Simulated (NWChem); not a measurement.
# C2H10BN; SMILES of its parts CBC.N

```xyz
14

B     -0.1113    -0.4536     0.0000
H      0.0273    -1.6809     0.0000
C     -0.7729     0.1063    -1.3642
H     -0.8294     1.2116    -1.4013
H     -0.2579    -0.2271    -2.2844
H     -1.8113    -0.2548    -1.4506
C     -0.7729     0.1063     1.3642
H     -0.8294     1.2116     1.4013
H     -1.8113    -0.2548     1.4506
H     -0.2579    -0.2271     2.2844
N      1.4570     0.0852     0.0000
H      1.9563    -0.2448     0.8267
H      1.9563    -0.2448    -0.8267
H      1.4892     1.1069     0.0000
```
Atoms are numbered in this order, from 1.

Results from NWChem. Pople sets run with spherical d functions. The geometry was optimised at PBE0/def2-SVP. No frequency run checked for a minimum.

Problem. Order these runs by computing time, cheapest first, and give rough ratios: TPSS/6-31+G*; TPSS/6-311++G**; TPSS/STO-3G.

Solution. TPSS/STO-3G (1), TPSS/6-31+G* (3), TPSS/6-311++G** (10). Ratios are rough, from one shared machine; the cheapest took very roughly 4 core-seconds. What differs between the cheapest and the dearest: highest occupied level (eV) -4.14 → -6.19; orbital gap (eV) 10.92 → 5.03; dipole (D) 5.69 → 4.83.
